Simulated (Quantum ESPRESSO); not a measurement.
Worked example: self-consistent single point of Ti₅Si (R32, 6 atoms in the cell) in Quantum ESPRESSO

Method of the run: PBEsol, PseudoDojo standard norm-conserving (PBESOL) pseudopotentials (plane waves; Quantum ESPRESSO).

This input was run:

```fortran
&control
  calculation = 'scf'
  prefix = 'ti5si'
  outdir = './work'
  pseudo_dir = './'
  tprnfor = .true.
  tstress = .true.
/
&system
  ibrav = 5
  celldm(1) = 10.036547848
  celldm(4) = 0.54872796497
  nat = 6
  ntyp = 2
  ecutwfc = 85
  occupations = 'smearing'
  smearing = 'fermi-dirac'
  degauss = 0.0073499
/
&electrons
  conv_thr = 1e-10
  mixing_beta = 0.7
/
ATOMIC_SPECIES
Ti    47.8670  Ti.upf
Si    28.0850  Si.upf
ATOMIC_POSITIONS angstrom
Ti    0.000000000    0.000000000    2.017631019
Ti    0.000000000    0.000000000   11.305077981
Ti    1.527188569    0.267956492    4.440903000
Ti   -0.995651413    1.188605852    4.440903000
Ti   -0.531537156   -1.456562343    4.440903000
Si    0.000000000    0.000000000    6.661354500
K_POINTS automatic
5 5 5  0 0 0
```

Output, abridged:

```
     G-vector sticks info
     --------------------
     sticks:   dense  smooth     PW     G-vecs:    dense   smooth      PW
     Sum        2285    2285    645                69943    69943   10623

     bravais-lattice index     =            5
     lattice parameter (alat)  =      10.0365  a.u.
     unit-cell volume          =     660.7511 (a.u.)^3
     number of atoms/cell      =            6
     number of atomic types    =            2
     number of electrons       =        64.00
     number of Kohn-Sham states=           38
     kinetic-energy cutoff     =      85.0000  Ry
     charge density cutoff     =     340.0000  Ry
     scf convergence threshold =      1.0E-10
     mixing beta               =       0.7000
     number of iterations used =            8  plain     mixing
     Exchange-correlation= PBESOL
                           (   1   4  10   8   0   0   0)

     crystal axes: (cart. coord. in units of alat)
               a(1) = (   0.475012  -0.274248   0.836153 )
               a(2) = (   0.000000   0.548496   0.836153 )
               a(3) = (  -0.475012  -0.274248   0.836153 )

     reciprocal axes: (cart. coord. in units 2 pi/alat)
               b(1) = (  1.052606 -0.607722  0.398651 )
               b(2) = (  0.000000  1.215445  0.398651 )
               b(3) = ( -1.052606 -0.607722  0.398651 )

     ./Ti.upf
     Pseudo is Norm-conserving + core correction, Zval = 12.0
     Using radial grid of 1586 points,  6 beta functions with:

     ./Si.upf
     Pseudo is Norm-conserving + core correction, Zval =  4.0
     Using radial grid of 1510 points,  6 beta functions with:

     atomic species   valence    mass     pseudopotential
     Ti               12.00    47.86700     Ti( 1.00)
     Si                4.00    28.08500     Si( 1.00)

      6 Sym. Ops. (no inversion) found

   Cartesian axes

     site n.     atom                  positions (alat units)
         1        Ti     tau(   1) = (   0.0000000   0.0000000   0.3798886  )
         2        Ti     tau(   2) = (   0.0000000   0.0000000   2.1285707  )
         3        Ti     tau(   3) = (   0.2875459   0.0504520   0.8361531  )
         4        Ti     tau(   4) = (  -0.1874657   0.2237960   0.8361531  )
         5        Ti     tau(   5) = (  -0.1000802  -0.2742481   0.8361531  )
         6        Si     tau(   6) = (   0.0000000   0.0000000   1.2542296  )

     number of k points=    19  Fermi-Dirac smearing, width (Ry)=  0.0073
                       cart. coord. in units 2pi/alat
        k(    1) = (   0.0000000   0.0000000   0.0000000), wk =   0.0160000
        k(    2) = (  -0.2105212  -0.1215445   0.0797302), wk =   0.0960000
        k(    3) = (  -0.4210424  -0.2430889   0.1594604), wk =   0.0960000
   [... 16 lines left out ...]

     Dense  grid:    69943 G-vectors     FFT dimensions: (  60,  60,  60)

     Initial potential from superposition of free atoms

     starting charge      63.9920, renormalised to      64.0000

     Self-consistent Calculation

     iteration #  1     ecut=    85.00 Ry     beta= 0.70
     Davidson diagonalization with overlap
     ethr =  1.00E-02,  avg # of iterations =  2.6

     Threshold (ethr) on eigenvalues was too large:
     Diagonalizing with lowered threshold

     Davidson diagonalization with overlap
     ethr =  5.38E-04,  avg # of iterations =  5.2

     total energy              =    -601.38034212 Ry
     estimated scf accuracy    <       0.43859285 Ry

     iteration #  2     ecut=    85.00 Ry     beta= 0.70
     Davidson diagonalization with overlap
     ethr =  6.85E-04,  avg # of iterations = 12.0

     total energy              =    -600.09669005 Ry
     estimated scf accuracy    <      18.30526384 Ry

     iteration #  3     ecut=    85.00 Ry     beta= 0.70
     Davidson diagonalization with overlap
     c_bands:  2 eigenvalues not converged
     ethr =  6.85E-04,  avg # of iterations = 10.7

     total energy              =    -601.60176120 Ry
     estimated scf accuracy    <       0.30928052 Ry

   [... 15 blocks of this kind left out ...]

     iteration # 19     ecut=    85.00 Ry     beta= 0.70
     Davidson diagonalization with overlap
     ethr =  8.56E-13,  avg # of iterations =  1.9

     total energy              =    -601.62041407 Ry
     estimated scf accuracy    <          4.4E-10 Ry

     iteration # 20     ecut=    85.00 Ry     beta= 0.70
     Davidson diagonalization with overlap
     ethr =  6.82E-13,  avg # of iterations =  3.8

     End of self-consistent calculation

          k = 0.0000 0.0000 0.0000 (  8743 PWs)   bands (ev):

   -43.2774 -43.2017 -43.0628 -42.9268 -42.9268 -19.8943 -19.7912 -19.7480
   -19.7480 -19.6907 -19.6670 -19.6670 -19.4782 -19.4782 -19.2780 -19.2780
   -19.2329 -19.2228 -18.9740 -18.9740   4.2866   9.5850  10.5430  10.5430
    11.4590  11.4713  12.1445  12.1445  12.3316  12.3316  12.5077  13.1062
    13.1829  13.1829  14.2984  14.2984  14.6263  14.7100

          k =-0.2105-0.1215 0.0797 (  8734 PWs)   bands (ev):

   -43.2688 -43.2066 -43.0542 -42.9395 -42.9270 -19.8836 -19.7914 -19.7686
   -19.7432 -19.7288 -19.5953 -19.5763 -19.4889 -19.4522 -19.3318 -19.2869
   -19.2392 -19.2263 -19.0269 -18.9884   4.5423   9.2099  10.5339  10.5847
    11.0352  11.6167  11.8921  12.0477  12.1494  12.4132  12.7239  13.0399
    13.4233  13.4637  14.1402  14.3087  14.5484  14.6910

   [... 17 blocks of this kind left out ...]

     the Fermi energy is    13.2284 ev

!    total energy              =    -601.62041407 Ry
     estimated scf accuracy    <          4.7E-11 Ry
     smearing contrib. (-TS)   =      -0.01427197 Ry
     internal energy E=F+TS    =    -601.60614211 Ry

     The total energy is F=E-TS. E is the sum of the following terms:
     one-electron contribution =    -216.83906364 Ry
     hartree contribution      =     130.92124834 Ry
     xc contribution           =     -89.67330760 Ry
     ewald contribution        =    -426.01501921 Ry

     convergence has been achieved in  20 iterations

     Forces acting on atoms (cartesian axes, Ry/au):

     atom    1 type  1   force =     0.00000000    0.00000000   -0.00092537
     atom    2 type  1   force =     0.00000000    0.00000000    0.00092537
     atom    3 type  1   force =    -0.00111212    0.00192625    0.00000000
     atom    4 type  1   force =    -0.00111212   -0.00192625   -0.00000000
     atom    5 type  1   force =     0.00222425    0.00000000   -0.00000000
     atom    6 type  2   force =    -0.00000000    0.00000000   -0.00000000

     Total force =     0.004069     Total SCF correction =     0.000006

          total   stress  (Ry/bohr**3)                   (kbar)     P=      -42.55
  -0.00028918  -0.00000000   0.00000000          -42.54       -0.00        0.00
  -0.00000000  -0.00028918  -0.00000000           -0.00      -42.54       -0.00
   0.00000000  -0.00000000  -0.00028934            0.00       -0.00      -42.56

   JOB DONE.
```

The run converged in 20 iterations.

The starting cell comes from a database of computed structures (which also holds hypothetical and non-ambient phases and stackings), without a prior relaxation at this level. Spin polarisation is off. With a pressure of about -4 GPa the cell is away from its equilibrium volume at this level.

Cost on one core of a shared machine: roughly 3 min.
